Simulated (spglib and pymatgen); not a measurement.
Total pair distribution g(r) of the ideal crystal, all pairs weighted alike, broadened by a Gaussian of σ = 0.08 Å:

```csv
r (Å),g(r)
2.3,0.00
2.4,0.02
2.5,0.30
2.6,1.63
2.7,4.71
2.8,4.24
2.9,1.20
3.0,1.39
3.1,1.25
3.2,0.96
3.3,1.84
3.4,1.56
3.5,1.62
3.6,0.84
3.7,0.11
3.8,0.00
3.9,0.00
4.0,0.00
4.1,0.00
4.2,0.00
4.3,0.04
4.4,0.48
4.5,1.87
4.6,2.78
4.7,1.73
4.8,1.37
4.9,0.89
5.0,0.63
5.1,0.80
5.2,1.86
5.3,2.48
5.4,0.84
5.5,0.06
5.6,0.01
5.7,0.24
5.8,1.12
5.9,1.31
6.0,1.25
```

Problem. To which candidate does the pair distribution belong?
A) Mg2Cu, Ibam (No. 72), a = 6.2851 Å, b = 6.7045 Å, c = 5.2400 Å, α = β = γ = 90.00°
B) MgAl3, I4/mmm (No. 139), a = b = 4.0909 Å, c = 8.2408 Å, α = β = γ = 90.00°
C) Mg3Cd, Pmm2 (No. 25), a = 3.2062 Å, b = 5.0284 Å, c = 5.3494 Å, α = β = γ = 90.00°
D) CaMg, C2/m (No. 12), a = 12.3718 Å, b = 3.7517 Å, c = 5.8190 Å, α = γ = 90.00°, β = 111.01°

Solution. A, Mg2Cu, Ibam (No. 72), a = 6.2851 Å, b = 6.7045 Å, c = 5.2400 Å, α = β = γ = 90.00°

Other candidates: CaMg, DFT-relaxed, Materials Project mp-1039350; MgAl3, DFT-relaxed, Materials Project mp-1038916; Mg3Cd, DFT-relaxed, Materials Project mp-1016237.

Coordinates from mp-865014 of the Materials Project (computed, not measured). Analysis: spglib and pymatgen, 0.01 Å.
